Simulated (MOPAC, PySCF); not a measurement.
Precursor series Nb Cl-OH. Gas-phase values, no solvent. One relaxed conformer stands for each flexible species; it need not be the lowest.

Quantity: redistribution energy (mixed species minus the weighted end members), in kcal/mol. Semi-empirical values (MOPAC) are differences of heats of formation.

Level 1: frozen-core MP2/6-31G* (LANL2DZ on Nb) // BP86-D3(BJ)/def2-SVP (PySCF)
Level 2: HF/6-31G* (LANL2DZ on Nb) // BP86-D3(BJ)/def2-SVP (PySCF)
Level 3: PM6 // BP86-D3(BJ)/def2-SVP (MOPAC)
Level 4: PM7 // BP86-D3(BJ)/def2-SVP (MOPAC)

| species | level 1 | level 2 | level 3 | level 4 |
|---|---|---|---|---|
| 3 of 5 Cl replaced by OH: [Nb(Cl)2(OH)3] | -10.6 | -9.96 | ? | -14.6 |
| 2 of 5 Cl replaced by OH: [Nb(Cl)3(OH)2] | ? | -4.53 | -20.1 | -26.7 |
| 4 of 5 Cl replaced by OH: [Nb(Cl)(OH)4] | -9.05 | ? | -10.9 | -3.44 |

Question: Complete the blanks.

Answer: 
- 3 of 5 Cl replaced by OH: [Nb(Cl)2(OH)3], level 3: -16.4
- 2 of 5 Cl replaced by OH: [Nb(Cl)3(OH)2], level 1: -5.09
- 4 of 5 Cl replaced by OH: [Nb(Cl)(OH)4], level 2: -9.97
